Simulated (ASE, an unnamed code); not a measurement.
Si (diamond structure), cell Si64, with the crystal as the starting point, target 300 K and zero pressure, same cell contents at two levels. Level A: the machine-learned potential CHGNet 0.3.0 (ASE), 6.0 ps [in the run: it stayed crystalline; mean temperature 294 K (target 300 K)]. Level B: PBE in the unnamed code, 6.0 ps; it ended at a mean pressure of -0.4 GPa and 298 K.

The cell was prepared with CHGNet: settle: 1200 steps of 2.0 fs, 300 K, Langevin with a Berendsen-type barostat every 10 steps; hold: 300 steps, 300 K, NVT (Langevin) at the mean cell. DFT then ran 330 Langevin steps, with the cell rescaled towards the target pressure between stages. A crystal that survives a few picoseconds in a small periodic cell needn't be the stable phase at this temperature. On the run's last frame a denser k-mesh moved the forces by 0.024 eV/Å rms, the static pressure by -0.70 GPa and the free energy by -102 meV/atom, which is about how far such values are converged. Warnings of the run: stress scf threshold loose, symmetry auto disabled.

```json
{
 "first peak of g(r)": "2.38 Å, height 5.8",
 "first minimum of g(r)": "near 3.1 Å (within a stretch where g is nil)",
 "coordination of Si (to each level's first minimum)": "4.00 (4-fold 100 %)",
 "Si-Si-Si angle": "mean 109°, spread 4°, most frequent near 110°",
 "state": "no diffusion is seen within 6.0 ps, and the crystal keeps its order",
 "mean vibrational (phonon) frequency": "7.0 THz",
 "list of vibrational (phonon) peaks (above a quarter of the tallest; of peaks within two resolution widths the taller alone)": "3.1, 4.6, 6.1, 7.6, 9.3 THz (resolution 0.5 THz)"
}
```

Question: The machine-learned potential gave the values above. What does level B give for the same state?

Answer: 
| Property | Value |
|---|---|
| first peak of g(r) | 2.38 Å, height 8.3 |
| first minimum of g(r) | near 3.0 Å (within a stretch where g is nil) |
| coordination of Si (to each level's first minimum) | 4.00 (4-fold 100 %) |
| Si-Si-Si angle | mean 109°, spread 3°, most frequent near 110° |
| state | no diffusion is seen within 6.0 ps, and the crystal keeps its order |
| mean vibrational (phonon) frequency | 9.5 THz |
| list of vibrational (phonon) peaks (above a quarter of the tallest; of peaks within two resolution widths the taller alone) | 4.0, 6.0, 8.2, 10.1, 12.0, 13.7 THz (resolution 0.5 THz) |
